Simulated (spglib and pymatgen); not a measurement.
## RbNbAsClO₅ in P4/nmm

Space group P4/nmm, origin choice 1 (No. 129); a = b = 6.7844 Å, c = 7.8862 Å, α = β = γ = 90.00°

| atom | site | symmetry | x | y | z |
|---|---|---|---|---|---|
| Rb | 2b | -4m2 | 0.5000 | 0.5000 | 0.5000 |
| Nb | 2c | 4mm | 0.0000 | 0.5000 | 0.1010 |
| As | 2a | -4m2 | 0.0000 | 0.0000 | 0.0000 |
| Cl | 2c | 4mm | 0.0000 | 0.5000 | 0.4429 |
| O | 8i | .m. | 0.0000 | 0.1977 | 0.1363 |
| O | 2c | 4mm | 0.5000 | 0.0000 | 0.1202 |

Task: What layers does a cut along (110) meet, and what is the surface unit cell?

Result: Surface mesh 7.886 Å × 9.595 Å, angle 90.0°, area 75.66 Å². The stacking repeats (up to a lateral shift) every 4.797 Å. Layers (atoms within 0.1 Å grouped), per mesh:

| layer | height (Å) | atoms | gap to next (Å) |
|---|---|---|---|
| 1 | 0.00 | Cl2 Nb2 O2 | 1.45 |
| 2 | 1.45 | O4 | 0.95 |
| 3 | 2.40 | As2 Rb2 | 0.95 |
| 4 | 3.35 | O4 | 1.45 |

The structure is the DFT-relaxed one (GGA, GGA+U or r2SCAN) of Materials Project entry mp-556645. By spglib and pymatgen, symprec 0.01 Å.
